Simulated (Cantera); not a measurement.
Source: NASA polynomial tables (part measured, part estimated), evaluated in Cantera. Values are per mole of reaction as written; species without (g) are pure solids or liquids, kept so even where they would boil at 1 bar.

Question: Between 300 and 975 K, where is each reaction favourable under standard conditions?
- 3 H2(g) + 6 F(g) + 2 Li3N ⇌ 2 NH3(g) + 6 LiF(g)
- NF3(g) + 3 Li + 3 H(g) ⇌ 3 LiF + NH3(g)
- 3 F2(g) + Li3N ⇌ 3 LiF(g) + NF3(g)

Answer: 
- 3 H2(g) + 6 F(g) + 2 Li3N ⇌ 2 NH3(g) + 6 LiF(g): ΔG° is -2319 kJ at 300 K and -2338 kJ at 975 K; it stays negative (K > 1). ΔH° is -2376 kJ and ΔS° -39 J/K at 975 K.
- NF3(g) + 3 Li + 3 H(g) ⇌ 3 LiF + NH3(g): ΔG° is -2301 kJ at 300 K and -2014 kJ at 975 K; it stays negative (K > 1). ΔH° is -2440 kJ and ΔS° -438 J/K at 975 K.
- 3 F2(g) + Li3N ⇌ 3 LiF(g) + NF3(g): ΔG° is -1047 kJ at 300 K and -1161 kJ at 975 K; it stays negative (K > 1). ΔH° is -1015 kJ and ΔS° 150 J/K at 975 K.
